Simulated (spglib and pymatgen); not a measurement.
An unreduced description of a crystal follows.

```xyz
6
Lattice="6.8425 6.6820 -3.7122 -5.7284 -0.0639 -0.0031 -2.3223 4.5277 0.3639" Properties=species:S:1:pos:R:3 pbc="T T T"
Au     1.4221     9.6382    -2.5211
Au    -3.2715     3.2806    -0.9039
Au     5.0215     7.7309    -3.3508
Au    -0.4367     2.8639    -1.6137
Au    -4.6459     0.6422    -0.3926
Sn     0.8750     5.5057    -2.1273
```

Question: Determine the space group and list the independent atoms.

Answer: Trigonal, point group 32, Pearson symbol hR6; the primitive cell holds 6 atoms. Sites, in one of the equivalent choices of origin:

Space group R32, hexagonal axes (No. 155); a = b = 5.1015 Å, c = 14.7408 Å, α = β = 90.00°, γ = 120.00°

```
atom  site  symmetry       x       y       z
----  ----  --------  ------  ------  ------
Sn      3a        32  0.0000  0.0000  0.0000
Au      6c        3.  0.0000  0.0000  0.3299
Au      9e        .2  0.3292  0.3292  0.5000
```

The structure is the DFT-relaxed one (GGA, GGA+U or r2SCAN) of Materials Project entry mp-30418. Analysis: spglib and pymatgen, 0.01 Å.
